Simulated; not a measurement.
Members of the series Al-XY, Y = fluoro; each row names its spin state. All species are isolated molecules in the gas phase. One relaxed conformer stands for each flexible species; it need not be the lowest. Strings in code marks are SMILES.

Quantity: adiabatic spin-state energy, in kJ/mol. The DFT solution of `[F][Al-][AlH2]` is unstable or spin-contaminated; the geometry comes from it. HF references are unrestricted for open shells and restricted for singlets. The restricted reference of `[F][Al-][Cl]`, `[F][Al-][SiH3]`, `[F][Al-][SH]`, `O=[CH][Al-][F]`, `[C-]#[N+][Al-][F]` and `[F][Al-][AlH2]` is unstable towards unrestricted orbitals.

A: `[F][Al-][SH]`: multiplicity 3 minus multiplicity 1
B: `O=[CH][Al-][F]`: multiplicity 3 minus multiplicity 1
C: `[F][Al-][AlH2]`: multiplicity 3 minus multiplicity 1
D: `[F][Al-][Cl]`: multiplicity 3 minus multiplicity 1
E: `[F][Al-][SiH3]`: multiplicity 3 minus multiplicity 1
F: `[C-]#[N+][Al-][F]`: multiplicity 3 minus multiplicity 1

Task: Put the candidates in order of adiabatic spin-state energy, lowest first, for frozen-core CCSD(T)/aug-cc-pVDZ // PBE0-D3(BJ)/def2-TZVPD.

Result: C (22.47 kJ/mol), B (89.2 kJ/mol), E (104.1 kJ/mol), A (172.8 kJ/mol), F (177.5 kJ/mol), D (193.3 kJ/mol)
